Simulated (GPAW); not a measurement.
# How far to go with shifted k-point meshes: NaI (I4mm, 2 atoms in the cell)

```xyz
2
Lattice="0.0000 3.2447 3.2447 3.2447 0.0000 3.2447 3.2447 3.2447 0.0000" Properties=species:S:1:pos:R:3 pbc="T T T"
Na     0.0000     0.0000     0.0500
I      3.2447     3.2447     3.2447
```

Method: LDA (Perdew-Wang 92), GPAW PAW datasets LDA (gpaw-data 1.0.1) (plane waves; GPAW 25.7.0).

Base settings: mode = pw; ecut = 850 eV; xc = LDA; kpts = 3 3 3; mesh shift (steps) = 0 0 0; occupations.name = fermi-dirac; occupations.width = 0.01 eV; nbands = -6; convergence.forces = 0.001 eV/Å; convergence.bands = -4.

In this ladder: kpts_shift = 0.5 0.5 0.5.

Shifted meshes do not hold Γ, so a gap read on them misses any band edge there.

Only quantities that move along the ladder and can be compared are tabulated.

The count of work is k-points × plane waves × bands × iterations; it is no time. 

The starting cell has typed, rounded lattice constants, without a prior relaxation at this level. Its lattice was rescaled by up to half a per cent. One atom was moved a little off its site on purpose. Spin-orbit coupling is off.

```tsv
kpts	free energy less the last step's (meV/atom)	gap on the mesh (eV)	count of work / last
2 2 2	2.71	4.799	0.0017
3 3 3	0.03	4.236	0.0055
4 4 4	0.00	3.906	0.011
5 5 5	0.00	3.722	0.022
6 6 6	0.00	3.611	0.035
7 7 7	0.00	3.540	0.055
8 8 8	0.00	3.492	0.079
9 9 9	0.00	3.459	0.11
10 10 10	0.00	3.434	0.15
11 11 11	0.00	3.416	0.20
13 13 13	0.00	3.391	0.33
14 14 14	0.00	3.382	0.41
16 16 16	0.00	3.369	0.60
17 17 17	0.00	3.364	0.72
19 19 19	0.00	3.356	1.0
```

Coarsest kpts that holds the free energy within 1 meV/atom of the last step, with all finer ones: 3 3 3, at 0.0055 of the last step's count of work; the step before is off by 2.7 meV/atom.
